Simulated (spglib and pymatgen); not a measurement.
LiMg: tetragonal, a = 3.3782 Å, b = 3.3782 Å, c = 3.5526 Å, α = 90.00°, β = 90.00°, γ = 90.00°.

**Question.** Give the spacings of the planes (-1 -1 2) and (-1 -1 3) and the angle between them.

**Answer.** d(-1 -1 2) = 1.425 Å, d(-1 -1 3) = 1.061 Å, angle between normals 10.3°; both lie in the zone [-1 1 0].

**Question.** Compute d for (013) and (1 0 -1) and their interplanar angle.

**Answer.** d(013) = 1.118 Å, d(1 0 -1) = 2.448 Å, angle between normals 130.6°; both lie in the zone [-1 3 -1].

**Question.** Compute d for (210) and (0 3 -1) and their interplanar angle.

**Answer.** d(210) = 1.511 Å, d(0 3 -1) = 1.073 Å, angle between normals 64.8°; both lie in the zone [-1 2 6].

Coordinates from mp-1094673 of the Materials Project (computed, not measured). Worked out with spglib and pymatgen to 0.01 Å.
